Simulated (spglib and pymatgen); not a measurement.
Space group P4/mcc (No. 124); a = 6.4826 Å, b = 6.4826 Å, c = 5.3554 Å, α = 90.00°, β = 90.00°, γ = 90.00°

| atom | site | symmetry | x | y | z |
|---|---|---|---|---|---|
| Zr | 8m | m.. | 0.1615 | 0.3384 | 0.0000 |
| Ni | 2a | 422 | 0.0000 | 0.0000 | 0.2500 |
| P | 2c | 422 | 0.5000 | 0.5000 | 0.2500 |

Q: List the strongest reflections for neutron radiation (λ = 1.5401 Å).

A: Simulated powder pattern, neutron, λ = 1.5401 Å (kinematic, ideal powder, no thermal factors, coherent scattering alone; the 30 strongest lines at most, above 1 %, up to 2θ = 90°):

```json
[
 {"2θ (°)": "13.64", "d (Å)": "6.483", "I/Imax (%)": "8.8", "hkl": "(100)"},
 {"2θ (°)": "19.34", "d (Å)": "4.584", "I/Imax (%)": "9.1", "hkl": "(110)"},
 {"2θ (°)": "30.81", "d (Å)": "2.899", "I/Imax (%)": "3.6", "hkl": "(210)"},
 {"2θ (°)": "33.43", "d (Å)": "2.678", "I/Imax (%)": "5.0", "hkl": "(002)"},
 {"2θ (°)": "35.16", "d (Å)": "2.549", "I/Imax (%)": "100", "hkl": "(211)"},
 {"2θ (°)": "36.26", "d (Å)": "2.475", "I/Imax (%)": "2.6", "hkl": "(102)"},
 {"2θ (°)": "38.91", "d (Å)": "2.312", "I/Imax (%)": "48", "hkl": "(112)"},
 {"2θ (°)": "39.26", "d (Å)": "2.292", "I/Imax (%)": "19", "hkl": "(220)"},
 {"2θ (°)": "43.80", "d (Å)": "2.064", "I/Imax (%)": "56", "hkl": "(202)"},
 {"2θ (°)": "44.13", "d (Å)": "2.050", "I/Imax (%)": "65", "hkl": "(310)"},
 {"2θ (°)": "46.09", "d (Å)": "1.967", "I/Imax (%)": "3.5", "hkl": "(212)"},
 {"2θ (°)": "52.50", "d (Å)": "1.741", "I/Imax (%)": "5.0", "hkl": "(222)"},
 {"2θ (°)": "60.53", "d (Å)": "1.528", "I/Imax (%)": "3.5", "hkl": "(330)"},
 {"2θ (°)": "60.87", "d (Å)": "1.520", "I/Imax (%)": "39", "hkl": "(213)"},
 {"2θ (°)": "61.39", "d (Å)": "1.509", "I/Imax (%)": "30", "hkl": "(411)"},
 {"2θ (°)": "62.11", "d (Å)": "1.493", "I/Imax (%)": "2.1", "hkl": "(322)"},
 {"2θ (°)": "64.18", "d (Å)": "1.450", "I/Imax (%)": "20", "hkl": "(420)"},
 {"2θ (°)": "67.48", "d (Å)": "1.386", "I/Imax (%)": "38", "hkl": "(402)"},
 {"2θ (°)": "70.22", "d (Å)": "1.339", "I/Imax (%)": "16", "hkl": "(004)"},
 {"2θ (°)": "70.94", "d (Å)": "1.327", "I/Imax (%)": "64", "hkl": "(332)"},
 {"2θ (°)": "74.33", "d (Å)": "1.275", "I/Imax (%)": "3.8", "hkl": "(422)"},
 {"2θ (°)": "74.56", "d (Å)": "1.271", "I/Imax (%)": "3.2", "hkl": "(510)"},
 {"2θ (°)": "81.48", "d (Å)": "1.180", "I/Imax (%)": "21", "hkl": "(413)"},
 {"2θ (°)": "81.94", "d (Å)": "1.174", "I/Imax (%)": "32", "hkl": "(521)"},
 {"2θ (°)": "82.58", "d (Å)": "1.167", "I/Imax (%)": "2.3", "hkl": "(432)+(502)"},
 {"2θ (°)": "83.53", "d (Å)": "1.156", "I/Imax (%)": "12", "hkl": "(224)"},
 {"2θ (°)": "84.21", "d (Å)": "1.148", "I/Imax (%)": "24", "hkl": "(512)"},
 {"2θ (°)": "84.44", "d (Å)": "1.146", "I/Imax (%)": "9.2", "hkl": "(440)"},
 {"2θ (°)": "86.78", "d (Å)": "1.121", "I/Imax (%)": "50", "hkl": "(314)"},
 {"2θ (°)": "87.68", "d (Å)": "1.112", "I/Imax (%)": "17", "hkl": "(530)"}
]
```

The structure is the DFT-relaxed one (GGA, GGA+U or r2SCAN) of Materials Project entry mp-1103567. (spglib and pymatgen; tolerance 0.01 Å.)
